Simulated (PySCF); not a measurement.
Gas-phase reaction: 2 SiCl3 + 2 ClF ⇌ 2 SiCl3F + Cl2

Method: PySCF energies plus ideal-gas RRHO corrections (1 bar). † marks an energy on the PBE0/def2-TZVP geometry and frequencies. CCSD(T) freezes the core. Open shells (unrestricted): SiCl3 (multiplicity 2); the rest are closed-shell singlets. CCSD(T) isn't extrapolated to the basis-set limit.

```
level               ΔH°(298 K), kJ
------------------  --------------
CCSD(T)/def2-SVP†                …
M06-2X/def2-TZVP†            -1015
PBE/def2-TZVP†                -935
PBE0/def2-SVP†                   …
ωB97M-V/def2-TZVP†           -1027
```

Question: Fill in the missing entries.

Answer: 
- CCSD(T)/def2-SVP†, ΔH°(298 K), kJ: -991
- PBE0/def2-SVP†, ΔH°(298 K), kJ: -968
